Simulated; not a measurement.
# Variants of one calculation on Zn3As2 (Pn-3m, 10 atoms in the cell)

```
CELL_PARAMETERS angstrom
      5.95599     0.00000     0.00000
      0.00000     5.95599     0.00000
      0.00000     0.00000     5.95599
ATOMIC_POSITIONS crystal
  Zn 0.00000 0.50000 0.50000
  Zn 0.00000 0.50000 0.00000
  Zn 0.50000 0.00000 0.50000
  Zn 0.00000 0.00000 0.50000
  Zn 0.50000 0.50000 0.00000
  Zn 0.50000 0.00000 0.00000
  As 0.25000 0.25000 0.25000
  As 0.25000 0.75000 0.75000
  As 0.75000 0.75000 0.25000
  As 0.75000 0.25000 0.75000
```

Base run A: PBEsol, default PAW files made with PBE, self-consistent single point.

Its settings: kpoints.mp_grid.grid = 4 4 4; hamiltonian.xc = pbesol; hamiltonian.pseudopotentials = {kind: paw} (the program's default PAW files); scf.occupations.method = methfessel_paxton; scf.occupations.width = 0.1 eV.

The starting cell comes from a database of computed structures (which also holds hypothetical and non-ambient phases and stackings), without a prior relaxation at this level. In the base run, with a pressure of about -4 GPa the cell is away from its equilibrium volume at this level. The program's pressure includes its estimate of the finite-basis (Pulay) stress. The run gives no clean gap (levels at the Fermi energy touch, overlap or are partly filled at this smearing), which alone does not show that the compound is a metal.

ΔF is the free energy per atom less that of run A. A dash stands where there is no value to compare (another energy zero or no entropy term, no result, no spin, no clean gap, or a mesh too coarse for one). Total energies depend on the potentials, the functional and any Hubbard or dispersion term, so they are compared only between runs that share all of them.

Runs C sample the zone with one or two k-points, far too few for so small a cell.

Run A gave: pressure (GPa) -3.52; k-points 10.

Runs:
- B: kpoints.mp_grid.grid: 4 4 4 → 5 5 5
- C: kpoints.mp_grid.grid: 4 4 4 → 1 1 1; kpoints.mp_grid.shift: default → 0.5 0.5 0.5
- D: scf.occupations.width: 0.1 eV → 0.5 eV
- E: hamiltonian.pseudopotentials: {kind: paw} (the program's default PAW files) → {kind: paw_fr}; magnetization.noncollinear: default → true; magnetization.spin_orbit: default → false
- F: hamiltonian.dispersion: default → d3bjatm [PBEsol-D3BJ-ATM]
- G: scf.algorithm: default → direct_min
- H: scf.mixing.algorithm: default (the program chose MSR1) → broyden; scf.mixing.beta: default → 1
- I: scf.mixing.preconditioner: default (the program chose LDOS) → resta; scf.mixing.eps_inf: default → 10

Question: What does run F change against A?

Answer: The pressure goes from -3.52 to -5.50 GPa.

```
run  ΔF (meV/atom)  pressure (GPa)  k-points
---  -------------  --------------  --------
A             0.00           -3.52        10
B             0.14           -3.57        10
C            986.7           11.32         1
D             1.46           -3.54        10
E                –           -3.52        10
F                –           -5.50        10
G             0.00           -3.52        10
H             0.00           -3.52        10
I             0.00           -3.52        10
```

Keys are those of the program.
